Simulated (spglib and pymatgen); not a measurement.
This cell was written in a non-standard basis with a shifted origin.

```cif
data_Ba2Cu2O7TlY
_chemical_formula_sum 'Ba2 Cu2 O7 Tl1 Y1'
_space_group_name_H-M_alt 'P 1'
_space_group_IT_number 1
_cell_length_a 3.87822
_cell_length_b 13.38455
_cell_length_c 3.87823
_cell_angle_alpha 106.843
_cell_angle_beta 90.000
_cell_angle_gamma 90.000
loop_
_space_group_symop_operation_xyz
  'x, y, z'
loop_
_atom_site_label
_atom_site_type_symbol
_atom_site_fract_x
_atom_site_fract_y
_atom_site_fract_z
_atom_site_occupancy
Ba1 Ba 0.64965 0.80786 0.52877 1
Ba2 Ba 0.64965 0.22152 0.94243 1
Cu1 Cu 0.14965 0.63987 0.86078 1
Cu2 Cu 0.14965 0.38951 0.61042 1
O1 O 0.14965 0.17930 0.40021 1
O2 O 0.14965 0.62705 0.34796 1
O3 O 0.64965 0.01469 0.73560 1
O4 O 0.14965 0.40233 0.12324 1
O5 O 0.14965 0.85008 0.07099 1
O6 O 0.64965 0.62705 0.84796 1
O7 O 0.64965 0.40233 0.62324 1
Tl1 Tl 0.14965 0.01469 0.23560 1
Y1 Y 0.64965 0.51469 0.23560 1
```

Q: What is the symmetry of this crystal? Give space group, standard cell and sites.

A: Tetragonal, point group 4/mmm, Pearson symbol tP13; the primitive cell holds 13 atoms. Sites, in one of the equivalent choices of origin:

Space group P4/mmm (No. 123); a = 3.8782 Å, b = 3.8782 Å, c = 12.8104 Å, α = 90.00°, β = 90.00°, γ = 90.00°

```json
[
 {"atom": "Ba", "site": "2h", "symmetry": "4mm", "x": "0.5000", "y": "0.5000", "z": "0.2068"},
 {"atom": "Y", "site": "1d", "symmetry": "4/mmm", "x": "0.5000", "y": "0.5000", "z": "0.5000"},
 {"atom": "Tl", "site": "1a", "symmetry": "4/mmm", "x": "0.0000", "y": "0.0000", "z": "0.0000"},
 {"atom": "Cu", "site": "2g", "symmetry": "4mm", "x": "0.0000", "y": "0.0000", "z": "0.3748"},
 {"atom": "O", "site": "2g", "symmetry": "4mm", "x": "0.0000", "y": "0.0000", "z": "0.1646"},
 {"atom": "O", "site": "4i", "symmetry": "2mm.", "x": "0.0000", "y": "0.5000", "z": "0.3876"},
 {"atom": "O", "site": "1c", "symmetry": "4/mmm", "x": "0.5000", "y": "0.5000", "z": "0.0000"}
]
```

Coordinates from mp-654374 of the Materials Project (computed, not measured). Analysis: spglib and pymatgen, 0.01 Å.
